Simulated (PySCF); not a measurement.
Gas-phase reaction: GeH3Cl + Cl2 + 2 GeCl3 ⇌ 3 GeHCl3

Method: PySCF energies plus ideal-gas RRHO corrections (1 bar). † marks an energy on the PBE0/def2-TZVP geometry and frequencies; other levels use their own. CCSD(T) freezes the core. 6-31G* has spherical d functions here. Open shells (unrestricted): GeCl3 (multiplicity 2); the rest are closed-shell singlets. B3LYP is the form with VWN-RPA correlation. Ge: all electrons, no relativistic terms. GeCl3: computed as isolated molecules; such fragments, hydroxides, amides, oligomers or adducts are transient or little studied in the gas. CCSD(T) isn't extrapolated to the basis-set limit. The harmonic model lacks anharmonicity and excited electronic states, which grow with temperature; levels with a mode under 35 cm⁻¹ are left out.

ΔH° and ΔS° at 298 K: B3LYP/def2-TZVP† -481 kJ, -170 J/K; CCSD(T)/def2-SVP† -563 kJ, -170 J/K; HF/6-31G* -508 kJ, -171 J/K.

With the heat capacities included, give log10 K (1 bar) at 600, 1000, 1400, 1600, 2000 K from B3LYP/def2-TZVP†, CCSD(T)/def2-SVP†, HF/6-31G*.


```json
[
 {"T (K)": "600", "B3LYP/def2-TZVP†": "33.1", "CCSD(T)/def2-SVP†": "40.2", "HF/6-31G*": "35.3"},
 {"T (K)": "1000", "B3LYP/def2-TZVP†": "16.5", "CCSD(T)/def2-SVP†": "20.8", "HF/6-31G*": "17.8"},
 {"T (K)": "1400", "B3LYP/def2-TZVP†": "9.4", "CCSD(T)/def2-SVP†": "12.5", "HF/6-31G*": "10.4"},
 {"T (K)": "1600", "B3LYP/def2-TZVP†": "7.3", "CCSD(T)/def2-SVP†": "9.9", "HF/6-31G*": "8.0"},
 {"T (K)": "2000", "B3LYP/def2-TZVP†": "4.2", "CCSD(T)/def2-SVP†": "6.4", "HF/6-31G*": "4.8"}
]
```
